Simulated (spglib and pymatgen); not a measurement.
# VNiGe in Pnma

```cif
data_Ge4Ni4V4
_chemical_formula_sum 'V4 Ni4 Ge4'
_space_group_name_H-M_alt 'Pnma'
_space_group_IT_number 62
_space_group_name_Hall '-P 2ac 2n'
_cell_length_a 5.99371
_cell_length_b 3.71314
_cell_length_c 7.02561
_cell_angle_alpha 90.000
_cell_angle_beta 90.000
_cell_angle_gamma 90.000
loop_
_atom_site_label
_atom_site_type_symbol
_atom_site_symmetry_multiplicity
_atom_site_Wyckoff_symbol
_atom_site_fract_x
_atom_site_fract_y
_atom_site_fract_z
_atom_site_occupancy
V1 V 4 c 0.02644 0.25000 0.18078 1
Ni1 Ni 4 c 0.14556 0.25000 0.55779 1
Ge1 Ge 4 c 0.24197 0.75000 0.37579 1
```

**Question.** How many optical modes are there at Γ, of which symmetry, and which show in IR and Raman spectra?

**Answer.** Point group mmm, 12 atoms in the primitive cell, 36 modes. Γ = 6Ag + 3B1g + 6B2g + 3B3g + 3Au + 6B1u + 3B2u + 6B3u. Acoustic: B1u + B2u + B3u. IR active: 5B1u + 2B2u + 5B3u. Raman active: 6Ag + 3B1g + 6B2g + 3B3g. Silent: 3Au. (Labels as in phonopy's character tables, standard setting.)

The structure is the DFT-relaxed one (GGA, GGA+U or r2SCAN) of Materials Project entry mp-1095536. (spglib and pymatgen; tolerance 0.01 Å.)
